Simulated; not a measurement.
Breaking a bond: CH₂O₂, SMILES C(=O)O. The O1–H5 bond (O1 also carries C; H5 carries nothing else) is varied alone, starting from the PBE0/def2-TZVP optimised geometry.

- RKS-PBE = restricted PBE/cc-pVTZ
- UKS-PBE = unnamed code with unrestricted PBE/cc-pVTZ
- UKS-CAM-B3LYP = unnamed code with unrestricted CAM-B3LYP/cc-pVTZ
- MRCISD+Q = FIC MRCISD+Q on CASSCF(2,2)/cc-pVTZ, frozen core

Energies relative to the lowest point of each curve near equilibrium, in kcal/mol; the last columns give the difference from MRCISD+Q:

| R / Å | RKS-PBE | UKS-PBE | UKS-CAM-B3LYP | MRCISD+Q | RKS-PBE − MRCISD+Q | UKS-PBE − MRCISD+Q | UKS-CAM-B3LYP − MRCISD+Q |
|---|---|---|---|---|---|---|---|
| 0.78 | 34.7 | 34.7 | 32.6 | 32.1 | 2.7 | 2.7 | 0.5 |
| 0.83 | 17.0 | 17.0 | 15.4 | 15.0 | 2.0 | 2.0 | 0.4 |
| 0.87 | 8.2 | 8.2 | 7.1 | 6.7 | 1.5 | 1.5 | 0.3 |
| 0.91 | 3.0 | 3.0 | 2.3 | 2.1 | 0.9 | 0.9 | 0.2 |
| 0.93 | 1.4 | 1.4 | 0.9 | 0.8 | 0.6 | 0.6 | 0.1 |
| 0.97 | 0.0 | 0.0 | 0.0 | 0.0 | 0.0 | 0.0 | 0.0 |
| 1.00 | 0.1 | 0.1 | 0.5 | 0.6 | -0.5 | -0.5 | -0.1 |
| 1.04 | 1.6 | 1.6 | 2.5 | 2.7 | -1.1 | -1.1 | -0.2 |
| 1.05 | 2.1 | 2.1 | 3.1 | 3.4 | -1.3 | -1.3 | -0.3 |
| 1.11 | 6.6 | 6.6 | 8.4 | 8.8 | -2.3 | -2.3 | -0.5 |
| 1.21 | 16.8 | 16.8 | 20.1 | 20.7 | -3.9 | -3.9 | -0.7 |
| 1.33 | 31.0 | 31.0 | 36.2 | 36.9 | -5.9 | -5.9 | -0.7 |
| 1.44 | 44.1 | 44.1 | 51.2 | 51.6 | -7.4 | -7.4 | -0.3 |
| 1.58 | 59.7 | 59.7 | 69.4 | 68.6 | -8.9 | -8.9 | 0.8 |
| 1.75 | 76.2 | 76.2 | 88.3 | 85.8 | -9.5 | -9.5 | 2.5 |
| 1.95 | 92.3 | 91.9 | 102.1 | 100.2 | -7.9 | -8.3 | 1.9 |
| 2.17 | 106.2 | 102.1 | 110.4 | 109.8 | -3.6 | -7.7 | 0.6 |
| 2.36 | 115.7 | 107.3 | 114.3 | 114.3 | 1.4 | -7.0 | 0.0 |
| 2.62 | 125.7 | 111.4 | 117.2 | 117.3 | 8.4 | -5.9 | -0.1 |
| 2.95 | 134.6 | 114.2 | 118.7 | 118.7 | 15.8 | -4.5 | -0.1 |
| 3.40 | 142.1 | 115.3 | 119.4 | 119.3 | 22.7 | -4.0 | 0.1 |

RKS-PBE is furthest from MRCISD+Q at 3.40 (22.7 kcal/mol, above); its mean absolute difference over the points is 5.2 kcal/mol.

UKS-PBE is furthest from MRCISD+Q at 1.75 (-9.5 kcal/mol, below); its mean absolute difference over the points is 4.1 kcal/mol.

UKS-CAM-B3LYP is furthest from MRCISD+Q at 1.75 (2.5 kcal/mol, above); its mean absolute difference over the points is 0.5 kcal/mol.

The restricted form behind RKS-PBE keeps the bonding electrons paired and can't separate into open-shell fragments. The unrestricted determinant behind UKS-PBE is spin-contaminated at 1.95 to 3.40 Å (<S²> up to 1.0, against 0.00 for a pure singlet). The unrestricted determinant behind UKS-CAM-B3LYP is spin-contaminated at 1.75 to 3.40 Å (<S²> up to 1.0, against 0.00 for a pure singlet).
